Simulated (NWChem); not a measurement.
|  | SMILES | formula | geometry optimised at |
|---|---|---|---|
| A | C[Se]C=O | C2H4OSe | PBE0/def2-SVP |
| B | CB[SeH] | CH5BSe | PBE-D3(BJ)/def2-SVP |
| C | CB1COC1=O | C3H5BO2 | PBE-D3(BJ)/def2-SVP |
| D | B(O)(NC)N | CH7BN2O | PBE-D3(BJ)/def2-SVP |

Task: Rank by dipole moment, lowest first, as NWChem gives it at PBE/6-31G*. Flexible species stand in one conformer each, which need not be the lowest.

Result: B (0.59 D), A (1.11 D), D (1.51 D), C (4.34 D)
